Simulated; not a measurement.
System: Si2H, net charge 0, doublet state. It need not be the lowest isomer of its formula. 
Structure (B3LYP-D3(BJ)/def2-TZVP minimum search):
```
Si
H 1 1.4900
Si 1 2.1360 2 180.00
```
Charge 0, spin multiplicity 2.

Wanted: atomisation energy (electronic, to ground-state atoms), in kJ/mol. Correlated levels leave the core frozen unless marked. UHF or UKS for open shells. Spin-orbit coupling is left out. Non-relativistic. The coupled-cluster limit lacks core correlation, which all-electron functionals hold. CBS marks a two-point X^-3 extrapolation of the correlation energy; Hartree-Fock from the larger set.

| level | program | atomisation energy (kJ/mol) | minus last row |
|---|---|---|---|
| HF/6-31G* | unnamed code | 311.9 | -282.1 |
| HF/def2-QZVPPD | unnamed code | 342.0 | -252.0 |
| PBE/def2-TZVPD | unnamed code | 612.0 | 18.0 |
| PBE-D4/def2-TZVPD | unnamed code + dftd4 | 618.5 | 24.5 |
| PBE0-D3(BJ)/def2-TZVP | unnamed code + dftd3 | 592.2 | -1.8 |
| BHLYP-D3(BJ)/def2-TZVPD | unnamed code + dftd3 | 562.0 | -32.0 |
| BHLYP-D4/def2-TZVPD | unnamed code + dftd4 | 560.2 | -33.8 |
| wB97X-V/def2-TZVPD | unnamed code | 582.7 | -11.3 |
| MP2/6-31G | unnamed code | 365.8 | -228.2 |
| MP2/aug-cc-pV(T+d)Z | unnamed code | 535.2 | -58.8 |
| MP2/def2-TZVPPD | unnamed code | 531.3 | -62.7 |
| SCS-MP2/6-31G | unnamed code | 360.4 | -233.6 |
| CCSD/6-31G* | unnamed code | 473.3 | -120.7 |
| CCSD/def2-SVP | unnamed code | 503.0 | -91.0 |
| CCSD(T)/CBS(def2-TZVPPD,def2-QZVPPD) | unnamed code | 594.0 | 0.0 |

The UHF reference is spin-contaminated (<S^2> 0.34 over the pure value in the largest basis). The T1 diagnostic of CCSD in the largest basis is 0.076, which is high, so the coupled-cluster rows are less sure than usual.
